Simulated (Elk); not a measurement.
# Does GdMg2Si2 carry moments in Elk?, part 2 of 2

Aim: find out whether GdMg2Si2 carries moments when they start parallel, and what they gain.

Elk 11.2.3 (patched build); PBE; all-electron APW+lo, Dirac cores, scalar-relativistic bands.

So far. Step 2 (Order 1, typed as ferro +): After 27 cycles the largest moment stands at 6.93 μB.

## (3) Order 2, typed as no spin polarisation

This run holds no moments, which gives a state to set the others against.

Contents of elk.in:

```
tasks
  0

xctype
  20

rgkmax
  5.5

nempty
  5

swidth
  0.002

epsengy
  1e-05

maxscl
  100

lmaxi
  3

sppath
  './'

avec
  -4.12497355333 4.12497355333 10.18211836977
  4.12497355333 -4.12497355333 10.18211836977
  4.12497355333 4.12497355333 -10.18211836977

atoms
  3
  'Gd.in'
  1
  0.0000000000 0.0000000000 0.0000000000   0.000000 0.000000 0.000000
  'Mg.in'
  2
  0.2500000000 0.7500000000 0.5000000000   0.000000 0.000000 0.000000
  0.7500000000 0.2500000000 0.5000000000   0.000000 0.000000 0.000000
  'Si.in'
  2
  0.6186613400 0.6186613400 0.0000000000   0.000000 0.000000 0.000000
  0.3813386600 0.3813386600 0.0000000000   0.000000 0.000000 0.000000

ngridk
  8 8 8
```

The run is started by

```
$ OMP_NUM_THREADS=4 elk
```

Numbers of over 12 decimals in the logs are rounded to 6 here.

Output:

```text
Warning(gndstate): core states of species 3 leak from the muffin-tin :   0.1339801111E-02

--- INFO.OUT ---
┌─────────────────────────┐
│ Elk code version 11.2.3 │
└─────────────────────────┘

All units are atomic (Hartree, Bohr, etc.)

┌─────────────────────────────────────────────────┐
│ Ground-state run starting from atomic densities │
└─────────────────────────────────────────────────┘

Lattice vectors :
  -4.124973553       4.124973553       10.18211837
   4.124973553      -4.124973553       10.18211837
   4.124973553       4.124973553      -10.18211837

Species : 1 (Gd)
 parameters loaded from : Gd.in
 name : gadolinium
 nuclear charge    :   -64.00000000
 electronic charge :    64.00000000
 atomic mass :    286649.2145
 muffin-tin radius :    2.800000000
 number of radial points in muffin-tin :   1393
 inner part over the whole radius :   0.9992705866E-02
 number on inner part of muffin-tin    :    998
 approximate nuclear radius :   0.9600684756E-04
 number of mesh points to nuclear radius :    511
 atomic positions (lattice), magnetic fields (Cartesian) :
  1 :   0.00000000  0.00000000  0.00000000    0.00000000  0.00000000  0.00000000

Species : 2 (Mg)
 parameters loaded from : Mg.in
 name : magnesium
 nuclear charge    :   -12.00000000
 electronic charge :    12.00000000
 atomic mass :    44305.30466
 muffin-tin radius :    2.200000000
 number of radial points in muffin-tin :    793
 inner part over the whole radius :   0.9941530515E-02
 number on inner part of muffin-tin    :    552
 approximate nuclear radius :   0.5710277704E-04
 number of mesh points to nuclear radius :    241
 atomic positions (lattice), magnetic fields (Cartesian) :
  1 :   0.25000000 -0.25000000  0.50000000    0.00000000  0.00000000  0.00000000
  2 :  -0.25000000  0.25000000  0.50000000    0.00000000  0.00000000  0.00000000

Species : 3 (Si)
 parameters loaded from : Si.in
 name : silicon
 nuclear charge    :   -14.00000000
 electronic charge :    14.00000000
 atomic mass :    51196.73458
 muffin-tin radius :    2.200000000
 number of radial points in muffin-tin :    793
 inner part over the whole radius :   0.9899632250E-02
 number on inner part of muffin-tin    :    553
 approximate nuclear radius :   0.5963282101E-04
 number of mesh points to nuclear radius :    246
 atomic positions (lattice), magnetic fields (Cartesian) :
  1 :  -0.38133866 -0.38133866  0.00000000    0.00000000  0.00000000  0.00000000
  2 :   0.38133866  0.38133866  0.00000000    0.00000000  0.00000000  0.00000000

Total number of atoms per unit cell :    5
Total muffin-tin volume :    270.3612750
 ratio of muffin-tin to unit cell volume :   0.3901252105

Spin treatment :
 spin-unpolarised

Number of Bravais lattice symmetries :   16
Number of crystal symmetries         :   16
Crystal has inversion symmetry
Real symmetric eigensolver will be used

k-point grid :      8     8     8
k-point offset :    0.000000000       0.000000000       0.000000000
k-point set is reduced with full crystal symmetry group
Total number of k-points :       59

Muffin-tin radius times maximum |G+k| :    5.500000000
 using average radius
Maximum |G+k| for APW functions       :    2.370689655
Maximum (1/2)|G+k|²                   :    2.810084721
Maximum |G| for potential and density :    12.00000000
Constant for pseudocharge density :    8
 order of it for each species :   15  15  15
 order of it for pair densities of each species (exact exchange by exxq0 0: 15) :    8   4   4
Radial integration step length :    1

G-vector grid sizes :     45    45    45
Number of G-vectors :    20247

Maximum angular momentum used for
 APW functions            :    8
 outer part of muffin-tin :    6
 inner part of muffin-tin :    3

Number of empty states         :     25
Total number of valence states :     49
Total number of core states    :     70

Third-order local-orbitals added for an l without core states : T
Total number of local-orbitals :     64

Exchange-correlation functional :     20     0     0
 Perdew-Burke-Ernzerhof, Phys. Rev. Lett. 77, 3865 (1996)
 gradient requirement :    1
 generalised gradient approximation (GGA)

Smearing type :    3
 Fermi-Dirac
Smearing width :   0.2000000000E-02
Effective electronic temperature (K) :    631.5500496

Mixing type :    3
 Broyden mixing, J. Phys. A: Math. Gen. 17, L317 (1984)

Kohn-Sham potential initialised from atomic data

┌──────────────────────────────┐
│ Self-consistent loop started │
└──────────────────────────────┘

┌─────────────────┐
│ Loop number : 1 │
└─────────────────┘

Energies :
 Fermi                       :     0.81287982031813E-01
 sum of occupied eigenvalues :     -7482.4077035868
 electron kinetic            :      13353.613923306
 core electron kinetic       :      12929.819779087
 Coulomb                     :     -25281.372743148
 Coulomb potential           :     -20184.548207961
 nuclear-nuclear             :     -1040.9506490543
 electron-nuclear            :     -28314.310231536
 Hartree                     :      4073.8881374425
 Madelung                    :     -15189.098639167
 xc potential                :     -651.47341893121
 exchange                    :     -324.46528533958
 correlation                 :     -5.763774
 electron entropic           :    -0.12026627742303E-01
 total energy                :     -12257.999906072

Density of states at Fermi energy :    935.7079955
 (states/Hartree/unit cell)

Estimated indirect band gap :   0.9631814924E-04
 from k-point 43 to k-point 7
Estimated direct band gap   :   0.1423132813E-02
 at k-point 40

Charges :
 core                        :    70.00000000
 valence                     :    46.00000000
 interstitial                :    6.386450388
 muffin-tins (core leakage)
  species : 1 (Gd)
   atom 1                    :    65.01655995     (  0.9710307694E-05)
  species : 2 (Mg)
   atom 1                    :    10.43109572     ( -0.9828258607E-07)
   atom 2                    :    10.43109572     ( -0.9828258607E-07)
  species : 3 (Si)
   atom 1                    :    11.86739911     (  0.1355035750E-02)
   atom 2                    :    11.86739911     (  0.1355035750E-02)
 total in muffin-tins        :    109.6135496
 total calculated charge     :    115.9973141
 total charge                :    116.0000000
 error                       :   0.2685911071E-02

[... earlier loops left out ...]

┌──────────────────┐
│ Loop number : 32 │
└──────────────────┘

Energies :
 Fermi                       :     0.219960
 sum of occupied eigenvalues :     -7468.8890658163
 electron kinetic            :      13284.094602259
 core electron kinetic       :      12928.874010710
 Coulomb                     :     -25220.190827766
 Coulomb potential           :     -20329.466000766
 nuclear-nuclear             :     -1040.9506490543
 electron-nuclear            :     -28047.045858357
 Hartree                     :      3867.8056796453
 Madelung                    :     -15055.457827383
 xc potential                :     -423.51766730986
 exchange                    :     -319.24898464045
 correlation                 :     -5.691412
 electron entropic           :    -0.16128335239648E-01
 total energy                :     -12261.052750764

Density of states at Fermi energy :    1385.873958
 (states/Hartree/unit cell)

Estimated indirect band gap :   0.9477241122E-05
 from k-point 5 to k-point 51
Estimated direct band gap   :   0.1914963047E-03
 at k-point 32

Charges :
 core                        :    70.00000000
 valence                     :    46.00000000
 interstitial                :    8.396416980
 muffin-tins (core leakage)
  species : 1 (Gd)
   atom 1                    :    62.01042887     (  0.1087520542E-04)
  species : 2 (Mg)
   atom 1                    :    10.59473946     ( -0.9828258607E-07)
   atom 2                    :    10.59473946     ( -0.9828258607E-07)
  species : 3 (Si)
   atom 1                    :    12.20183761     (  0.1339801111E-02)
   atom 2                    :    12.20183761     (  0.1339801111E-02)
 total in muffin-tins        :    107.6035830
 total calculated charge     :    115.9973145
 total charge                :    116.0000000
 error                       :   0.2685492600E-02

┌──────────────────────────────┐
│ Self-consistent loop stopped │
└──────────────────────────────┘

Warning : core states of species 3 leak from the muffin-tin :   0.1339801111E-02

Wrote STATE.OUT
```

Run time: 46 s. Hardware: 4 threads of Arm Neoverse V1, shared host; peak memory 0.2 GiB; 2.7 min of CPU time.

This step gave:

```yaml
density_of_states_at_the_fermi_level: 50.93 states/eV/cell
final_state: non-magnetic (no spin polarisation)
```

It lies 7185 meV a seeded atom over the first start.

## (4) Energies of the orders

These are free energies at a smearing of 0.0544 eV, so its entropy term is in the differences. They are divided by the number of seeded atoms, so that cells of unlike size compare.

Orders:

| start | final state | typed order kept | energy over the lowest (meV a seeded atom) | largest sphere moment (μB) | net moment (μB a primitive cell) | DOS at the Fermi level (states/eV a primitive cell) | mesh matched | CPU time (s) |
| --- | --- | --- | --- | --- | --- | --- | --- | --- |
| ferro + | ferromagnetic | yes | 0 | 6.932 | 7.196 | 3.924 | yes | 1026 |
| no spin polarisation | non-magnetic | - | 7184 | 0 | 0 | 50.93 | yes | 164.4 |

## (5) Orbital moments

Orbital moments arise only with spin–orbit coupling, and measured moments hold them.

The run goes on from the saved lowest state, with the moments along the z axis of the cell.

Changes to elk.in since step 3:

```diff
@@ -1,3 +1,4 @@
 tasks
-  0
+  1
+  15
 
@@ -15,2 +16,5 @@
 
+reducebf
+  0.6
+
 epsengy
@@ -23,2 +27,11 @@
   3
+
+spinpol
+  .true.
+
+spinorb
+  .true.
+
+cmagz
+  .true.
 
@@ -36,3 +49,3 @@
   1
-  0.0000000000 0.0000000000 0.0000000000   0.000000 0.000000 0.000000
+  0.0000000000 0.0000000000 0.0000000000   0.000000 0.000000 -0.000750
   'Mg.in'
```

The run is started by

```
$ OMP_NUM_THREADS=4 elk
```

Output:

```text
Warning(gndstate): core states of species 3 leak from the muffin-tin :   0.1341323669E-02
Warning(chksvso): spin-orbit splittings by the second variation are low [figures from our tests cut]: local-orbitals by j (lorbdm 7 and 8, zora) mend levels alone
Warning(init1): few empty states an atom for a second variation :    5.000000000
 they are its basis, with spin, DFT+U, afieldc (12 by default), in Hartree-Fock and RDMFT; 30 and more for pressures

--- INFO.OUT ---
┌─────────────────────────┐
│ Elk code version 11.2.3 │
└─────────────────────────┘

All units are atomic (Hartree, Bohr, etc.)

┌──────────────────────────────────────────┐
│ Ground-state run resuming from STATE.OUT │
└──────────────────────────────────────────┘

Lattice vectors :
  -4.124973553       4.124973553       10.18211837
   4.124973553      -4.124973553       10.18211837
   4.124973553       4.124973553      -10.18211837

Species : 1 (Gd)
 parameters loaded from : Gd.in
 name : gadolinium
 nuclear charge    :   -64.00000000
 electronic charge :    64.00000000
 atomic mass :    286649.2145
 muffin-tin radius :    2.800000000
 number of radial points in muffin-tin :   1393
 inner part over the whole radius :   0.9992705866E-02
 number on inner part of muffin-tin    :    998
 approximate nuclear radius :   0.9600684756E-04
 number of mesh points to nuclear radius :    511
 atomic positions (lattice), magnetic fields (Cartesian) :
  1 :   0.00000000  0.00000000  0.00000000    0.00000000  0.00000000  0.00000000

Species : 2 (Mg)
 parameters loaded from : Mg.in
 name : magnesium
 nuclear charge    :   -12.00000000
 electronic charge :    12.00000000
 atomic mass :    44305.30466
 muffin-tin radius :    2.200000000
 number of radial points in muffin-tin :    793
 inner part over the whole radius :   0.9941530515E-02
 number on inner part of muffin-tin    :    552
 approximate nuclear radius :   0.5710277704E-04
 number of mesh points to nuclear radius :    241
 atomic positions (lattice), magnetic fields (Cartesian) :
  1 :   0.25000000 -0.25000000  0.50000000    0.00000000  0.00000000  0.00000000
  2 :  -0.25000000  0.25000000  0.50000000    0.00000000  0.00000000  0.00000000

Species : 3 (Si)
 parameters loaded from : Si.in
 name : silicon
 nuclear charge    :   -14.00000000
 electronic charge :    14.00000000
 atomic mass :    51196.73458
 muffin-tin radius :    2.200000000
 number of radial points in muffin-tin :    793
 inner part over the whole radius :   0.9899632250E-02
 number on inner part of muffin-tin    :    553
 approximate nuclear radius :   0.5963282101E-04
 number of mesh points to nuclear radius :    246
 atomic positions (lattice), magnetic fields (Cartesian) :
  1 :  -0.38133866 -0.38133866  0.00000000    0.00000000  0.00000000  0.00000000
  2 :   0.38133866  0.38133866  0.00000000    0.00000000  0.00000000  0.00000000

Total number of atoms per unit cell :    5
Total muffin-tin volume :    270.3612750
 ratio of muffin-tin to unit cell volume :   0.3901252105

Spin treatment :
 spin-polarised
 spin-orbit coupling
 global magnetic field (Cartesian) :    0.000000000       0.000000000       0.000000000
 collinear magnetisation in z-direction

Number of Bravais lattice symmetries :   16
Number of crystal symmetries         :    8
Crystal has inversion symmetry
Real symmetric eigensolver will be used

k-point grid :      8     8     8
k-point offset :    0.000000000       0.000000000       0.000000000
k-point set is reduced with full crystal symmetry group
Total number of k-points :       78

Muffin-tin radius times maximum |G+k| :    5.500000000
 using average radius
Maximum |G+k| for APW functions       :    2.370689655
Maximum (1/2)|G+k|²                   :    2.810084721
Maximum |G| for potential and density :    12.00000000
Constant for pseudocharge density :    8
 order of it for each species :   15  15  15
 order of it for pair densities of each species (exact exchange by exxq0 0: 15) :    8   4   4
Radial integration step length :    1

G-vector grid sizes :     45    45    45
Number of G-vectors :    20247

Maximum angular momentum used for
 APW functions            :    8
 outer part of muffin-tin :    6
 inner part of muffin-tin :    3

Number of empty states         :     25
Total number of valence states :     98
Total number of core states    :     70

Third-order local-orbitals added for an l without core states : T
Total number of local-orbitals :     64

Exchange-correlation functional :     20     0     0
 Perdew-Burke-Ernzerhof, Phys. Rev. Lett. 77, 3865 (1996)
 gradient requirement :    1
 generalised gradient approximation (GGA)

Smearing type :    3
 Fermi-Dirac
Smearing width :   0.2000000000E-02
Effective electronic temperature (K) :    631.5500496

Mixing type :    3
 Broyden mixing, J. Phys. A: Math. Gen. 17, L317 (1984)

Potential read in from STATE.OUT

┌──────────────────────────────┐
│ Self-consistent loop started │
└──────────────────────────────┘

[... earlier loops left out ...]

┌──────────────────┐
│ Loop number : 17 │
└──────────────────┘

Energies :
 Fermi                       :     0.226624
 sum of occupied eigenvalues :     -7474.0609095782
 electron kinetic            :      13284.161384853
 core electron kinetic       :      12929.950595855
 Coulomb                     :     -25220.347857454
 Coulomb potential           :     -20334.437926504
 nuclear-nuclear             :     -1040.9506490543
 electron-nuclear            :     -28042.355487467
 Hartree                     :      3862.9582790674
 Madelung                    :     -15053.128894202
 xc potential                :     -423.15967947756
 xc effective B-field        :    -0.624688
 external B-field            :      0.000000
 exchange                    :     -319.47336992026
 correlation                 :     -5.664241
 electron entropic           :    -0.17109103715648E-02
 total energy                :     -12261.325793942
 (external B-field energy excluded from total)

Density of states at Fermi energy :    121.7229312
 (states/Hartree/unit cell)

Estimated indirect band gap :   0.8648057674E-03
 from k-point 74 to k-point 78
Estimated direct band gap   :   0.2334987878E-02
 at k-point 29

Charges :
 core                        :    70.00000000
 valence                     :    46.00000000
 interstitial                :    8.502420416
 muffin-tins (core leakage)
  species : 1 (Gd)
   atom 1                    :    61.90104269     (  0.1002714001E-04)
  species : 2 (Mg)
   atom 1                    :    10.59141298     ( -0.9828258563E-07)
   atom 2                    :    10.59141298     ( -0.9828258563E-07)
  species : 3 (Si)
   atom 1                    :    12.20685546     (  0.1341323669E-02)
   atom 2                    :    12.20685546     (  0.1341323669E-02)
 total in muffin-tins        :    107.4975796
 total calculated charge     :    115.9972655
 total charge                :    116.0000000
 error                       :   0.2734450637E-02

Moments :
 interstitial                :   0.2869841998
 muffin-tins
  species : 1 (Gd)
   atom 1                    :    6.859260188
  species : 2 (Mg)
   atom 1                    :   0.1207239705E-02
   atom 2                    :   0.1207239705E-02
  species : 3 (Si)
   atom 1                    :  -0.9939864818E-02
   atom 2                    :  -0.9939864818E-02
 total in muffin-tins        :    6.841794937
 total moment                :    7.128779137

┌──────────────────────────────┐
│ Self-consistent loop stopped │
└──────────────────────────────┘

Warning : core states of species 3 leak from the muffin-tin :   0.1341323669E-02

Wrote STATE.OUT
```

Wall time 4.8 min (4 threads); peak memory 0.56 GiB.

Spin moment in the muffin-tin sphere by atom:

| atom | spin moment in the muffin-tin sphere (μB) |
| --- | --- |
| Gd1 | 6.86 |
| Mg2 | 0.00 |
| Mg3 | 0.00 |
| Si4 | -0.01 |
| Si5 | -0.01 |

Read from the output:

```
density of states at the Fermi level : 4.473 states/eV/cell
moment between the spheres           : 0.2870 μB
magnetization                        : 7.129 μB
final state                          : ferromagnetic
```

Orbital moment <L> in the sphere by atom:

| atom | x (μB) | y (μB) | z (μB) | size |
| --- | --- | --- | --- | --- |
| Gd1 | 0.000 | 0.000 | 0.366 | 0.366 |
| Mg2 | 0.000 | 0.000 | 0.000 | 0.000 |
| Mg3 | 0.000 | 0.000 | 0.000 | 0.000 |
| Si4 | 0.000 | 0.000 | 0.001 | 0.001 |
| Si5 | 0.000 | 0.000 | 0.001 | 0.001 |

## (6) What came out

```json
{
  "lower run": "with moments",
  "largest site moment": "6.93 μB",
  "energy gained by spin polarisation": "7184 meV a seeded atom",
  "with spin–orbit coupling: largest spin moment and its orbital moment": "6.86 and 0.366 μB"
}
```

**Reading.** The crystal holds moments, up to 6.93 μB, and gains 7184 meV a seeded atom by them. The shell is near half filling, so the orbital moment is small beside the spin. A half-filled f shell should have none: without a U, f states near the Fermi level give this artefact. No antiferromagnetic order was tried, so the session says nothing on how the moments order. The f shell is half filled, so the spin-only picture is fair.

[Logs and program files are shortened in this print: banners, set-up blocks, solver, clock and traceback lines can be left out without a mark of their own.]

[Logs are printed without paths, hosts, clocks, repeated set-up lines and the standing remarks that a program may print on its own settings, such as how far it seeks lower states.]

[Hosts, paths, dates, database ids (printed as entryN), source tags and the programs' standing remarks are cut or masked in the printed files.]

[Where a cell is said to come from a database of computed structures, the database is the Materials Project.]
